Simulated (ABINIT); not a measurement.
ABINIT is run on SrVO3 (Pm-3m, 5 atoms in the cell), and the run fails. The aim is a self-consistent single point with DFT, PBE, plane waves, PAW (JTH v2.0 PBE PAW).

Cell that was meant: a = 3.9009 Å, b = 3.9009 Å, c = 3.9009 Å, α = 90.00°, β = 90.00°, γ = 90.00°.

Part of the input:

```
      0 0 0
occopt 3
tsmear 0.00183747
nband 20
kptopt 1
ngkpt 5 5 5
nshiftk 1
```

Output (repeated stretches shortened):

```
 inpspheads: deduce mpsang = 3, n1xccc = 1.

=======================================================
 invars1m : enter jdtset= 0
  xred   is defined in input file
 ingeo: takes atomic coordinates from input array xred

--- !COMMENT
src_file: m_symfind.F90
src_line: 823
message: |
    The tolerance on symmetries =   1.000E-05 is bigger than 1.0e-8.
    In order to avoid spurious effects, the atomic coordinates have been
    symmetrized before storing them in the dataset internal variable.
    So, do not be surprised by the fact that your input variables (xcart, xred, ...)
    do not correspond exactly to the ones echoed by ABINIT, the latter being used to do the calculations.
    This is not a problem per se.
    Still, in order to avoid this symmetrization (e.g. for specific debugging/development), decrease tolsym to 1.0e-8 or lower,
    or (much preferred) use input primitive vectors that are accurate to better than 1.0e-8.
    This message will only be printed once, even if there are other datasets where tolsym is bigger than 1.0e-8.
...

 symlatt: the Bravais lattice is cP (primitive cubic)
 symspgr: spgroup= 221  Pm -3 m   (=Oh^1)
 symspgr: optical characteristics = isotropic

--- !ERROR
src_file: m_dtset.F90
src_line: 1287
mpi_rank: 0
message: |
    Initialization of occ variables with occopt: 3
    There are not enough bands to get charge balance right with nelect:  4.1000E+01
    Action: modify input file
    (check the pseudopotential charges, the variable cellcharge, the variable jellslab,
    and the declared number of bands, nband)
...

 abinit_abort: decision taken to exit. Check above messages for more info
Abort(13) on node 0 (rank 0 in comm 0): application called MPI_Abort(MPI_COMM_WORLD, 13) - process 0

--- !ERROR
src_file: m_dtset.F90
src_line: 1287
mpi_rank: 0
message: |
    Initialization of occ variables with occopt: 3
    There are not enough bands to get charge balance right with nelect:  4.1000E+01
    Action: modify input file
    (check the pseudopotential charges, the variable cellcharge, the variable jellslab,
    and the declared number of bands, nband)
...
```

Problem. From the messages shown, name the fault and mend the input.

Solution. The fault is too few bands; here the program stops on it instead of giving results. To fix it, raise the band count or leave it to the default. The program stopped before any SCF iteration.

The sound input it was made from differs as follows (other fixes are possible):
```diff
-nband 20
+nband 29
```

With that input, the run converged in 21 iterations: free energy E − TS -4131.68 eV; Fermi level (on the code's own zero) 7.66 eV; pressure -4.71 GPa; size of the cell's spin moment 0.76 μB; site moments (μB, in the program's spheres or projections) Sr 0.00, V 0.70, O -0.01, O -0.01, O -0.01 (DFT, PBE, plane waves, PAW (JTH v2.0 PBE PAW)).

On the sound input: the starting cell comes from a database of computed structures (which also holds hypothetical and non-ambient phases and stackings), without a prior relaxation at this level. With one magnetic atom in the cell only a parallel order is possible. With a pressure of about -5 GPa the cell is away from its equilibrium volume at this level.
